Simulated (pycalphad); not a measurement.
**Effect of Al content in Zr-Al**

CALPHAD calculation (pycalphad, COST 507 light-alloy database (1999)), 1 atm. The data set is of 1999 and partly superseded. Phase fractions are per mole of atoms. Kinetics are ignored, which matters at the lower temperatures.

```tsv
alloy	liquidus (°C)	first solid	solidus (°C)	phases at 652 °C
Zr-20.7Al (at.%)	1540	BCC_A2	1410	ALZR3 0.77, HCP_A3 0.23
Zr-41.4Al (at.%)	1492	AL4ZR5	1429	AL2ZR3 0.69, AL4ZR5 0.31
Zr-82.8Al (at.%)	1584	AL3ZR	661	AL3ZR 0.69, FCC_A1 0.31
```

Database names, with the compositions (at.%) that they take in these runs: ALZR3: Zr 75 Al 25; AL4ZR5: Zr 56 Al 44; AL2ZR3: Zr 60 Al 40; AL3ZR: Al 75 Zr 25. FCC_A1 is fcc; BCC_A2 is bcc; HCP_A3 is hcp.
